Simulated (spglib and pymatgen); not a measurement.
Space group Pnnm (No. 58); a = 6.7065 Å, b = 15.6535 Å, c = 4.0853 Å, α = β = γ = 90.00°

```
atom  site  symmetry       x       y       z
----  ----  --------  ------  ------  ------
La      4g       ..m  0.7275  0.1558  0.0000
La      4g       ..m  0.2205  0.5648  0.0000
S       4g       ..m  0.2867  0.2013  0.0000
S       2a     ..2/m  0.0000  0.0000  0.0000
N       4g       ..m  0.1266  0.4168  0.0000
```

Decompose the zone-centre vibrations into irreducible representations and say which are IR or Raman active.

Point group mmm, 18 atoms in the primitive cell, 54 modes. Γ = 8Ag + 8B1g + 4B2g + 4B3g + 5Au + 5B1u + 10B2u + 10B3u. Acoustic: B1u + B2u + B3u. IR active: 4B1u + 9B2u + 9B3u. Raman active: 8Ag + 8B1g + 4B2g + 4B3g. Silent: 5Au. (Labels as in phonopy's character tables, standard setting.)

The structure is the DFT-relaxed one (GGA, GGA+U or r2SCAN) of Materials Project entry mp-556958. By spglib and pymatgen, symprec 0.01 Å.
